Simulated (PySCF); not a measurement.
Gas-phase reaction: 2 ZrCl₂(OH)₂ + O → ZrCl₄.H₂O + ZrO₂ + 2 OH

Energies from PySCF (xtb for GFN2), thermal terms from the rigid-rotor harmonic-oscillator model, ideal gas at 1 bar. S°(298 K) at PBE0/def2-TZVP differs from the NASA 1993 table for ZrO₂ (-6 J/mol/K); whether the harmonic model or the table's entry is off was not settled. † marks an energy on the PBE0/def2-TZVP geometry and frequencies; other levels use their own. MP2 and CCSD(T) freeze the core. Open shells (unrestricted): O (multiplicity 3, electronic degeneracy 9), OH (multiplicity 2, electronic degeneracy 4); the rest are closed-shell singlets. GFN2 has no spin-polarisation term. Spin-orbit splitting is ignored; it lowers the true energy and changes the entropy of O, OH. B3LYP is the form with VWN-RPA correlation. Zr: scalar-relativistic def2 core potential, no spin-orbit coupling. Adducts (ZrCl₄.H₂O) have no counterpoise correction, and HF, PBE, BLYP, B3LYP and PBE0 lack dispersion. ZrCl₂(OH)₂, ZrCl₄.H₂O: computed as isolated molecules; such fragments, hydroxides, amides, oligomers or adducts are transient or little studied in the gas. MP2 isn't extrapolated to the basis-set limit; its ΔH°(298 K) is 647.4 kJ in def2-SVP and 613.3 kJ in def2-TZVPP. CCSD(T) isn't extrapolated to the basis-set limit. The harmonic model lacks anharmonicity and excited electronic states, which grow with temperature; levels with a mode under 35 cm⁻¹ are left out. Soft modes under 120 cm⁻¹ make the harmonic entropy rough for ZrCl₂(OH)₂, ZrCl₄.H₂O. Warning, large T1 diagnostic: ZrO₂ (CCSD(T)/def2-SVP†).

ΔH° and ΔS° at 298 K: B3LYP/def2-TZVP† 641 kJ, 133 J/K; BLYP/def2-TZVP† 597 kJ, 133 J/K; CCSD(T)/def2-SVP† 681 kJ, 133 J/K; GFN2-xTB 622 kJ, 103 J/K; MP2/def2-TZVPP† 613 kJ, 133 J/K; PBE/def2-SVP 630 kJ, 142 J/K.

With the heat capacities included, give log10 K (1 bar) at 500, 1400, 1600, 1800, 2000 K from B3LYP/def2-TZVP†, BLYP/def2-TZVP†, CCSD(T)/def2-SVP†, GFN2-xTB, MP2/def2-TZVPP†, PBE/def2-SVP.


| T (K) | B3LYP/def2-TZVP† | BLYP/def2-TZVP† | CCSD(T)/def2-SVP† | GFN2-xTB | MP2/def2-TZVPP† | PBE/def2-SVP |
|---|---|---|---|---|---|---|
| 500 | -60.2 | -55.6 | -64.3 | -59.8 | -57.3 | -58.5 |
| 1400 | -17.9 | -16.3 | -19.4 | -18.7 | -16.9 | -16.9 |
| 1600 | -15.0 | -13.6 | -16.3 | -16.0 | -14.1 | -14.1 |
| 1800 | -12.8 | -11.5 | -14.0 | -13.8 | -12.0 | -12.0 |
| 2000 | -11.1 | -9.9 | -12.1 | -12.1 | -10.3 | -10.2 |
